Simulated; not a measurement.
# Rb2ThF6 (P-62m): the host for defect calculations

Aim: the runs on the perfect crystal Rb2ThF6 (P-62m) that a defect calculation needs first.

Main program and level: unnamed code; plane-wave PAW DFT, PBEsol; relaxation of the defect-free supercell from random displacements, a test of the host's stability; PAW set soft_1.

## (1) The starting structure

The cell holds 81 atoms: 18 Rb, 9 Th and 54 F. Cell: a = 11.825 Å, b = 11.825 Å, c = 11.451 Å, α = 90.0°, β = 90.0°, γ = 120.0°.

## (2) Defect free supercell relaxed from displaced atoms

The input displaces the atoms at random before the relaxation, so that it can leave a symmetric saddle if there is one.

Input file pristine.rattled/input.yaml:

```yaml
crystal:
  lattice:
    - [10.2403636341, 5.9122767584, 0.0]
    - [-10.240363684, 5.9122766719, 0.0]
    - [0.0, 0.0, 11.4511887022]
  atoms:
    - { symbol: Rb, position: [0.0, 0.6666666667, 0.1666666667] }
    - { symbol: Rb, position: [0.3333333333, 0.3333333334, 0.1666666667] }
    - { symbol: Rb, position: [0.6666666667, 0.0, 0.1666666667] }
    - { symbol: Rb, position: [0.0, 0.3333333333, 0.1666666667] }
    - { symbol: Rb, position: [0.3333333333, 0.0, 0.1666666667] }
    - { symbol: Rb, position: [0.6666666667, 0.6666666666, 0.1666666667] }
    - { symbol: Th, position: [0.0, 0.0, 0.0] }
    - { symbol: Th, position: [0.3333333333, 0.6666666667, 0.0] }
    - { symbol: Th, position: [0.6666666667, 0.3333333333, 0.0] }
    - { symbol: F, position: [0.0734116802, 0.1468233605, 0.1666666667] }
    - { symbol: F, position: [0.4067450136, 0.8134900271, 0.1666666667] }
    - { symbol: F, position: [0.7400783469, 0.4801566938, 0.1666666667] }
    - { symbol: F, position: [0.1865099729, 0.5932549864, 0.1666666667] }
    - { symbol: F, position: [0.5198433062, 0.2599216531, 0.1666666667] }
    - { symbol: F, position: [0.8531766395, 0.9265883198, 0.1666666667] }
    - { symbol: F, position: [0.0734116802, 0.9265883198, 0.1666666667] }
    - { symbol: F, position: [0.4067450136, 0.5932549864, 0.1666666667] }
    - { symbol: F, position: [0.7400783469, 0.2599216531, 0.1666666667] }
    - { symbol: F, position: [0.2221330957, 0.7778669043, 0.0] }
    - { symbol: F, position: [0.5554664291, 0.4445335709, 0.0] }
    - { symbol: F, position: [0.8887997624, 0.1112002376, 0.0] }
    - { symbol: F, position: [0.2224004752, 0.1112002376, 0.0] }
    - { symbol: F, position: [0.5557338085, 0.7778669043, 0.0] }
    - { symbol: F, position: [0.8890671419, 0.4445335709, 0.0] }
    - { symbol: F, position: [0.2221330957, 0.4442661915, 0.0] }
    - { symbol: F, position: [0.5554664291, 0.1109328581, 0.0] }
    - { symbol: F, position: [0.8887997624, 0.7775995248, 0.0] }
    - { symbol: Rb, position: [0.0, 0.6666666667, 0.5] }
    - { symbol: Rb, position: [0.3333333333, 0.3333333334, 0.5] }
    - { symbol: Rb, position: [0.6666666667, 0.0, 0.5] }
    - { symbol: Rb, position: [0.0, 0.3333333333, 0.5] }
    - { symbol: Rb, position: [0.3333333333, 0.0, 0.5] }
    - { symbol: Rb, position: [0.6666666667, 0.6666666666, 0.5] }
    - { symbol: Th, position: [0.0, 0.0, 0.3333333333] }
    - { symbol: Th, position: [0.3333333333, 0.6666666667, 0.3333333333] }
    - { symbol: Th, position: [0.6666666667, 0.3333333333, 0.3333333333] }
    - { symbol: F, position: [0.0734116802, 0.1468233605, 0.5] }
    - { symbol: F, position: [0.4067450136, 0.8134900271, 0.5] }
    - { symbol: F, position: [0.7400783469, 0.4801566938, 0.5] }
    - { symbol: F, position: [0.1865099729, 0.5932549864, 0.5] }
    - { symbol: F, position: [0.5198433062, 0.2599216531, 0.5] }
    - { symbol: F, position: [0.8531766395, 0.9265883198, 0.5] }
    - { symbol: F, position: [0.0734116802, 0.9265883198, 0.5] }
    - { symbol: F, position: [0.4067450136, 0.5932549864, 0.5] }
    - { symbol: F, position: [0.7400783469, 0.2599216531, 0.5] }
    - { symbol: F, position: [0.2221330957, 0.7778669043, 0.3333333333] }
    - { symbol: F, position: [0.5554664291, 0.4445335709, 0.3333333333] }
    - { symbol: F, position: [0.8887997624, 0.1112002376, 0.3333333333] }
    - { symbol: F, position: [0.2224004752, 0.1112002376, 0.3333333333] }
    - { symbol: F, position: [0.5557338085, 0.7778669043, 0.3333333333] }
    - { symbol: F, position: [0.8890671419, 0.4445335709, 0.3333333333] }
    - { symbol: F, position: [0.2221330957, 0.4442661915, 0.3333333333] }
    - { symbol: F, position: [0.5554664291, 0.1109328581, 0.3333333333] }
    - { symbol: F, position: [0.8887997624, 0.7775995248, 0.3333333333] }
    - { symbol: Rb, position: [0.0, 0.6666666667, 0.8333333333] }
    - { symbol: Rb, position: [0.3333333333, 0.3333333334, 0.8333333333] }
    - { symbol: Rb, position: [0.6666666667, 0.0, 0.8333333333] }
    - { symbol: Rb, position: [0.0, 0.3333333333, 0.8333333333] }
    - { symbol: Rb, position: [0.3333333333, 0.0, 0.8333333333] }
    - { symbol: Rb, position: [0.6666666667, 0.6666666666, 0.8333333333] }
    - { symbol: Th, position: [0.0, 0.0, 0.6666666667] }
    - { symbol: Th, position: [0.3333333333, 0.6666666667, 0.6666666667] }
    - { symbol: Th, position: [0.6666666667, 0.3333333333, 0.6666666667] }
    - { symbol: F, position: [0.0734116802, 0.1468233605, 0.8333333333] }
    - { symbol: F, position: [0.4067450136, 0.8134900271, 0.8333333333] }
    - { symbol: F, position: [0.7400783469, 0.4801566938, 0.8333333333] }
    - { symbol: F, position: [0.1865099729, 0.5932549864, 0.8333333333] }
    - { symbol: F, position: [0.5198433062, 0.2599216531, 0.8333333333] }
    - { symbol: F, position: [0.8531766395, 0.9265883198, 0.8333333333] }
    - { symbol: F, position: [0.0734116802, 0.9265883198, 0.8333333333] }
    - { symbol: F, position: [0.4067450136, 0.5932549864, 0.8333333333] }
    - { symbol: F, position: [0.7400783469, 0.2599216531, 0.8333333333] }
    - { symbol: F, position: [0.2221330957, 0.7778669043, 0.6666666667] }
    - { symbol: F, position: [0.5554664291, 0.4445335709, 0.6666666667] }
    - { symbol: F, position: [0.8887997624, 0.1112002376, 0.6666666667] }
    - { symbol: F, position: [0.2224004752, 0.1112002376, 0.6666666667] }
    - { symbol: F, position: [0.5557338085, 0.7778669043, 0.6666666667] }
    - { symbol: F, position: [0.8890671419, 0.4445335709, 0.6666666667] }
    - { symbol: F, position: [0.2221330957, 0.4442661915, 0.6666666667] }
    - { symbol: F, position: [0.5554664291, 0.1109328581, 0.6666666667] }
    - { symbol: F, position: [0.8887997624, 0.7775995248, 0.6666666667] }
basis:
  ecutwfc: 420
  xc_grid: 2
hamiltonian:
  xc: pbesol
  pseudopotentials: { kind: paw, paw: { folder: soft_1 }, xc_functional: pbe }
kpoints:
  mp_grid: { grid: [1, 1, 1] }
scf:
  occupations: { method: fermi_dirac, width: 0.01 }
  max_iter: 100
  lower_state_search: "off"
output:
  forces: true
relax:
  f_tol: 0.015
  max_steps: 120
  random_displacement: { amplitude: 0.06, seed: 4600 }
checkpoint:
  write: "../pristine.rattled.run"
  compress: false
  write_wavefunctions: false
  write_every: 100000
```

Command:

```console
dft run input.yaml --threads 8 --pin off --max-ram 15073MiB --backend cpu --events-out ev --progress --plain --runs-dir out
```

Numbers of over 12 decimals in the logs are rounded to 6 here.

Log:

```text
[... repeated set-up lines and file paths are left out, and long positions are rounded to six places ...]
Engine: dft, x86_64-unknown-linux-gnu
Pseudopotentials: kind: paw
Pseudopotential: Rb, paw, valence charge 9, recommended cutoff 420 eV (normal), soft_1/Rb.paw
Pseudopotential: Th, paw, valence charge 12, recommended cutoff 420 eV (normal), soft_1/Th.paw
Pseudopotential: F, paw, valence charge 7, recommended cutoff 420 eV (normal), soft_1/F.paw
Functional definition: PBEsol
  exchange = pbesol_x
  correlation = pbesol_c
Crystal: 81 atoms, lattice volume = 1386.598 Å³
Basis set: ecut = 420 eV, 27195 PW (Γ), exchange–correlation on 160×160×160 points (8 copies of the dense FFT grid, shifted against one another)
Bands: 405, of which v1, the nominal top of the filled ones, is band 324 counted from 1 (323 counted from 0)
Symmetry: 1 space group operations
k-points: 1
Non-local potential: Rb, projectors of the file, l = 0: 3, l = 1: 2, l = 2: 2
Non-local potential: Th, projectors of the file, l = 0: 3, l = 1: 2, l = 2: 2, l = 3: 3
Non-local potential: F, projectors of the file, l = 0: 2, l = 1: 2, l = 2: 1
PAW form: soft (Blöchl's): semilocal exchange-correlation on the pseudo side does not see the compensation charge
PAW frozen core: Rb, regenerated for the run's functional, and the local potential with it (the file was generated under x = pbe(κ = 0.804, μ = 0.219515), c = pbe(β = 0.066725))
PAW frozen core: Th, regenerated for the run's functional, and the local potential with it (the file was generated under x = pbe(κ = 0.804, μ = 0.219515), c = pbe(β = 0.066725))
PAW frozen core: F, regenerated for the run's functional, and the local potential with it (the file was generated under x = pbe(κ = 0.804, μ = 0.219515), c = pbe(β = 0.066725))
PAW one-centre angular grid: Rb, 110 points (default); XC on 64 Gauss nodes
PAW one-centre angular grid: Th, 590 points (default); XC on 64 Gauss nodes
PAW one-centre angular grid: F, 110 points (default); XC on 64 Gauss nodes
Initial density: superposition of atomic densities (chi_scale 0.1, normalization cell, long waves kept (reshape's long-wave potential 0.10 eV rms))
Initial wavefunctions: pseudopotential atomic-orbital guess
Functional: x = pbesol(κ = 0.804, μ = 0.123457), c = pbesol(β = 0.046)
SCF iter   1: F=—  HF=-218890.186154 eV  |F-HF|=—  |Δ(HF+E_count)|=         —  Δρ=1.41e-1  dr2=2.49e2  ethr=3.10e-3  ⟨swp⟩=6.0  Hψ=1661  notcnv=0  defer=16
preconditioner: auto → Resta (q_TF=auto, 2.403 Å⁻¹)  ε∞=4.9  [insulator: Δε(μ)=3.142 eV  Ē_g=12.266 eV  σ=0.010 eV  W_gap=1.00  n_scr=326 (ndim 8)  ℏωp=24.3 eV  f_vac=0.000  D(μ)=0.00/eV (n_scr^D=0)  ε∞_Penn≈4.9]
SCF iter   2: F=—  HF=-218836.361367 eV  |F-HF|=—  |Δ(HF+E_count)|=    5.38e1  Δρ=3.37e-2  dr2=3.06e1  ethr=3.10e-3  ⟨swp⟩=3.0  Hψ=812  notcnv=0  defer=64
SCF iter   3: F=—  HF=-218827.706298 eV  |F-HF|=—  |Δ(HF+E_count)|=    8.66e0  Δρ=1.71e-2  dr2=8.72e0  ethr=3.10e-3  ⟨swp⟩=3.0  Hψ=591  notcnv=0  defer=64
SCF iter   4: F=—  HF=-218824.521822 eV  |F-HF|=—  |Δ(HF+E_count)|=    3.18e0  Δρ=5.13e-3  dr2=3.91e-1  ethr=1.35e-3  ⟨swp⟩=5.0  Hψ=733  notcnv=0  defer=64
SCF iter   5: F=—  HF=-218824.582853 eV  |F-HF|=—  |Δ(HF+E_count)|=   6.10e-2  Δρ=3.72e-3  dr2=1.07e-1  ethr=6.04e-5  ⟨swp⟩=3.0  Hψ=773  notcnv=0  defer=76
SCF iter   6: F=—  HF=-218824.571967 eV  |F-HF|=—  |Δ(HF+E_count)|=   1.09e-2  Δρ=6.28e-4  dr2=6.45e-3  ethr=1.65e-5  ⟨swp⟩=2.0  Hψ=631  notcnv=0  defer=76
SCF iter   7: F=—  HF=-218824.581450 eV  |F-HF|=—  |Δ(HF+E_count)|=   9.48e-3  Δρ=1.78e-4  dr2=4.91e-4  ethr=9.96e-7  ⟨swp⟩=4.0  Hψ=585  notcnv=0  defer=76
SCF iter   8: F=—  HF=-218824.584048 eV  |F-HF|=—  |Δ(HF+E_count)|=   2.60e-3  Δρ=1.36e-4  dr2=1.50e-4  ethr=7.58e-8  ⟨swp⟩=2.0  Hψ=707  notcnv=0  defer=76
SCF iter   9: F=—  HF=-218824.584074 eV  |F-HF|=—  |Δ(HF+E_count)|=   2.63e-5  Δρ=2.63e-5  dr2=1.02e-5  ethr=2.31e-8  ⟨swp⟩=2.0  Hψ=626  notcnv=0  defer=76
SCF iter  10: F=-218824.584089 eV  HF=-218824.584089 eV  |F-HF|=2.17e-7  |Δ(HF+E_count)|=   1.45e-5  Δρ=1.05e-5  dr2=1.45e-6  ethr=8.68e-10  ⟨swp⟩=3.0  Hψ=1057  notcnv=0
SCF 1 converged in 10 iterations: F = -218824.584089 eV  dr2 = 1.45e-6
  greatest PAW one-centre occupation: 0.981 electrons in one spin orbital (limit 2), on the Th atom at site 33 (counted from 0), in its partial waves of l = 0
relax step   1: F+E_penalty+E_count = -218824.58408912 eV  Δ(F+E_penalty+E_count) = +0.000e0 eV  max|allowed force component| = 1.274e0 eV/Å  Δτ_max = 0.0000 Å  (10 SCF iters, dr2 threshold 5.63e-6 eV, accepted)
[...]
relax step   2: F+E_penalty+E_count = -218824.30820737 eV  Δ(F+E_penalty+E_count) = +2.759e-1 eV  max|allowed force component| = 2.278e0 eV/Å  Δτ_max = 0.1944 Å  (7 SCF iters, dr2 threshold 1.00e-4 eV, rejected (line search))
relax step   3: F+E_penalty+E_count = -218825.37250512 eV  Δ(F+E_penalty+E_count) = -7.884e-1 eV  max|allowed force component| = 3.787e-2 eV/Å  Δτ_max = 0.0872 Å  (10 SCF iters, accepted)
[...]
relax step   4: F+E_penalty+E_count = -218825.37959615 eV  Δ(F+E_penalty+E_count) = -7.091e-3 eV  max|allowed force component| = 3.910e-3 eV/Å  Δτ_max = 0.0333 Å  (7 SCF iters, accepted)
SCF converged after 7 iterations
Free energy (F): -218825.379596 eV
[...]
E_paw        = -162056.208335  (= ΣΔE_a)
  E_vpaw       = -5080.240596  (= ΣTr[D̂ρ^β])
  E_aug_tail   = 0.037112  (compensation charges beyond the density's cutoff)
  E_ewald      = -39297.499593
  E_core_change = 5.751948  (= ΣΔE_core)
  E_smearing   = -0.000000  (= −TS)
  E_closure    = -0.000000  (closes the sum)
  Σ components = -218825.379596   (vs F -218825.379596, Δ=0.00e0)
--- Forces (eV/Å), atoms counted from 1 ---
  atom   1  Rb     0.00020216    -0.00007271    -0.00029655
  atom   2  Rb    -0.00055132    -0.00027797     0.00065844
  atom   3  Rb    -0.00036262     0.00027778     0.00066938
  atom   4  Rb    -0.00009066     0.00031851     0.00008243
  atom   5  Rb    -0.00036576    -0.00048325     0.00032595
  atom   6  Rb     0.00011857    -0.00002147    -0.00265706
  atom   7  Th    -0.00056490    -0.00046440     0.00040517
  atom   8  Th     0.00076854     0.00009574    -0.00222077
  atom   9  Th    -0.00014571     0.00009851     0.00090170
  atom  10  F     -0.00025505    -0.00024428     0.00095274
  atom  11  F     -0.00024900     0.00071235    -0.00334464
  atom  12  F      0.00038816     0.00078808     0.00082626
  atom  13  F     -0.00055562     0.00002702    -0.00152355
  atom  14  F     -0.00032798     0.00005646     0.00115157
  atom  15  F     -0.00031359    -0.00046569     0.00149209
  atom  16  F      0.00041453    -0.00019329     0.00184009
  atom  17  F     -0.00007274     0.00016858    -0.00168097
  atom  18  F      0.00070445     0.00055026     0.00180368
  atom  19  F      0.00016929    -0.00044044    -0.00176788
  atom  20  F      0.00021764     0.00052878     0.00149482
  atom  21  F      0.00090805    -0.00084504     0.00123296
  atom  22  F      0.00060717    -0.00060204     0.00059156
  atom  23  F      0.00112426     0.00017247    -0.00260493
  atom  24  F      0.00011619     0.00002256     0.00121957
[...]
atom  74  F     -0.00016090    -0.00011260     0.00157240
  atom  75  F      0.00013858    -0.00025567     0.00075796
  atom  76  F     -0.00022252     0.00149910     0.00101657
  atom  77  F     -0.00066027    -0.00088415    -0.00213208
  atom  78  F      0.00065449    -0.00010479     0.00119473
  atom  79  F     -0.00063625    -0.00047885    -0.00256383
  atom  80  F     -0.00017722    -0.00000776     0.00084175
  atom  81  F      0.00017996    -0.00018285     0.00019398
  max |Σ_I F_I| component: 1.79e-5 eV/Å
--- Relaxed structure (4 steps of the walk, 3 accepted, 0 SCFs on fresh bases) ---
  F+E_penalty+E_count = -218825.37959615 eV   max|allowed force component| = 3.910e-3 eV/Å
  atoms:
    - { symbol: Rb, position: [0.000549, 0.666691, 0.166354] }
    - { symbol: Rb, position: [0.333928, 0.333347, 0.166210] }
    - { symbol: Rb, position: [0.667216, -9.269352381546803e-6, 0.166218] }
    - { symbol: Rb, position: [0.000531, 0.333330, 0.166273] }
    - { symbol: Rb, position: [0.333928, 2.0146924005426392e-5, 0.166322] }
    - { symbol: Rb, position: [0.667222, 0.666716, 0.166570] }
    - { symbol: Th, position: [0.000622, 0.000117, -0.000632] }
    - { symbol: Th, position: [0.333898, 0.666721, 0.000345] }
    - { symbol: Th, position: [0.667235, 0.333396, -0.000740] }
    - { symbol: F, position: [0.074030, 0.146905, 0.166082] }
    - { symbol: F, position: [0.407280, 0.813498, 0.167145] }
    - { symbol: F, position: [0.740604, 0.480198, 0.165972] }
    - { symbol: F, position: [0.187030, 0.593231, 0.166963] }
    - { symbol: F, position: [0.520366, 0.259898, 0.165912] }
    - { symbol: F, position: [0.853759, 0.926646, 0.166008] }
    - { symbol: F, position: [0.074032, 0.926641, 0.165990] }
    - { symbol: F, position: [0.407275, 0.593208, 0.166964] }
    - { symbol: F, position: [0.740611, 0.259907, 0.165859] }
    - { symbol: F, position: [0.222788, 0.778001, 0.000307] }
    - { symbol: F, position: [0.556013, 0.444559, -0.000692] }
    - { symbol: F, position: [0.889477, 0.111367, -0.000644] }
    - { symbol: F, position: [0.223008, 0.111380, -0.000619] }
    - { symbol: F, position: [0.556279, 0.778023, 0.000390] }
    - { symbol: F, position: [0.889626, 0.444641, -0.000667] }
    - { symbol: F, position: [0.222649, 0.444322, 0.000198] }
    - { symbol: F, position: [0.556019, 0.110998, -0.000768] }
    - { symbol: F, position: [0.889394, 0.777729, -0.000622] }
    - { symbol: Rb, position: [0.000581, 0.666647, 0.499697] }
    - { symbol: Rb, position: [0.333895, 0.333319, 0.499576] }
    - { symbol: Rb, position: [0.667290, 2.210793631984842e-5, 0.499511] }
    - { symbol: Rb, position: [0.000542, 0.333330, 0.499609] }
    - { symbol: Rb, position: [0.333883, -2.4512691689348998e-5, 0.499652] }
    - { symbol: Rb, position: [0.667213, 0.666658, 0.499821] }
    - { symbol: Th, position: [0.000590, 1.0060947261409173e-5, 0.332702] }
    - { symbol: Th, position: [0.333859, 0.666595, 0.333684] }
    - { symbol: Th, position: [0.667205, 0.333316, 0.332586] }
    - { symbol: F, position: [0.073991, 0.146849, 0.499348] }
    - { symbol: F, position: [0.407367, 0.813504, 0.500264] }
    - { symbol: F, position: [0.740656, 0.480190, 0.499187] }
    - { symbol: F, position: [0.187066, 0.593208, 0.500448] }
    - { symbol: F, position: [0.520376, 0.259892, 0.499277] }
    - { symbol: F, position: [0.853734, 0.926564, 0.499375] }
[...]
- { symbol: Rb, position: [0.000629, 0.666807, 0.833023] }
    - { symbol: Rb, position: [0.333911, 0.333404, 0.832864] }
    - { symbol: Rb, position: [0.667295, 0.000132, 0.832900] }
    - { symbol: Rb, position: [0.000638, 0.333474, 0.832945] }
    - { symbol: Rb, position: [0.333958, 6.970271282202845e-5, 0.833026] }
    - { symbol: Rb, position: [0.667294, 0.666767, 0.833179] }
    - { symbol: Th, position: [0.000571, 3.3025230436932505e-5, 0.666036] }
    - { symbol: Th, position: [0.333971, 0.666741, 0.667013] }
    - { symbol: Th, position: [0.667251, 0.333386, 0.665930] }
[...]
- { symbol: F, position: [0.556099, 0.444614, 0.665930] }
    - { symbol: F, position: [0.889392, 0.111252, 0.665993] }
    - { symbol: F, position: [0.222943, 0.111147, 0.666000] }
    - { symbol: F, position: [0.556365, 0.777906, 0.666949] }
    - { symbol: F, position: [0.889637, 0.444642, 0.665951] }
    - { symbol: F, position: [0.222831, 0.444350, 0.667052] }
    - { symbol: F, position: [0.556106, 0.110999, 0.666004] }
    - { symbol: F, position: [0.889406, 0.777647, 0.666133] }
[key lines of the parts left out:]
Fermi energy:    6.625697 eV
```

Elapsed: 15 s, on 8 threads of Intel Xeon 6975P-C (Granite Rapids), shared host; peak memory 2 GiB.

The steps of the relaxation:

```csv
step,energy less that of the first step (eV),largest force component (eV/Å)
1,0.0000,1.2739
2,0.2759,2.2778
3,-0.7884,0.0379
4,-0.7955,0.0039
```

Relaxation step 2 was tried and not accepted.

The relaxation ends 9.8 meV an atom lower than the displaced start, with a largest force component of 0.0039 eV/Å.

## (3) Results

| Quantity | Value |
| --- | --- |
| symmetric supercell less the displaced and relaxed one | 0.000 eV |

The energy fell by 0.796 eV from the randomly displaced start; against the sites as typed, F11 ends farthest off, by 0.01 Å, once the mean shift is taken out. The displaced cell ends within 0.01 eV of the symmetric one, so no lower structure shows in this supercell. All at zero temperature.

[Logs are printed without paths, hosts, clocks, repeated set-up lines and the standing remarks that a program may print on its own settings, such as how far it seeks lower states.]

[Hosts, paths, dates, database ids (printed as entryN), source tags and the programs' standing remarks are cut or masked in the printed files.]

[Runs of the host that timed out are not shown.]

[For some hosts the program warned that the k-mesh of the response run may be too coarse for force constants and the static dielectric constant; such warnings are not always shown.]
